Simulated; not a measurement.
Input for the program: R-wB97M-V/def2-TZVPP on GeH4Se2 (SMILES [SeH][GeH2][SeH]), a point of a torsion scan.

Input for the program:
```yaml
crystal:
  periodic: [false, false, false]
  atoms:
    - {symbol: Se, position_ang: [-1.97687212, 0.74134153, -0.40521904]}
    - {symbol: Ge, position_ang: [-0.29803407, -0.87122123, -0.06384455]}
    - {symbol: Se, position_ang: [-1.00882506, -2.76968038, 1.10583785]}
    - {symbol: H, position_ang: [-1.25506204, 1.75917941, 0.31106210]}
    - {symbol: H, position_ang: [0.86538177, -0.18907285, 0.64518815]}
    - {symbol: H, position_ang: [0.23009046, -1.36529114, -1.39716080]}
    - {symbol: H, position_ang: [-1.83595576, -2.01937153, 2.01474752]}
basis:
  gaussian:
    orbitals: def2-TZVPP
hamiltonian:
  xc: {name: wB97M-V}
scf: {lower_state_search: off}
```

Program output:

```
WARN dft: RAYON_NUM_THREADS=1 ignored (pool sized by the plan → 1); use --threads N
Functional definition: wB97M-V
these checks for a lower state are left out or cut short: stability, starts, cluster_reference, orbital_swaps, neighbouring_geometries, increment
integrals: 0.21 GiB planned
1412 factors; their error is unknown
integrals: 0.24 GiB planned
261 factors; integrals over basis functions are off by at most 1.7e-5 eV
mean field: 1.79 GiB planned
mean field evaluation 1: about -187271.7972 eV, gradient 2.1e1 eV
mean field evaluation 2: about -187272.1975 eV, gradient 2.0e1 eV
mean field evaluation 4: about -187272.6024 eV, gradient 6.1e-1 eV
mean field evaluation 8: about -187273.2396 eV, gradient 3.7e-1 eV
mean field evaluation 16: about -187273.2397 eV, gradient 6.9e-5 eV
mean field -187273.23970115 eV, -6882.1646206563 hartree, gradient 5.1e-6 eV, S^2 0.000000; 0 other end points of the search recorded, 0 dependent functions left out
reference -187273.23974590 eV, -6882.1646223006 hartree; 52, 52 occupied and 148, 148 virtual orbitals, 1412 factors
Total energy: -187273.23974590 eV, -6882.1646223006 hartree
Checks for a lower state left out: stability, starts, cluster_reference, orbital_swaps, neighbouring_geometries, increment
```

The run converged.

Cost: around 23 core-seconds (rough).
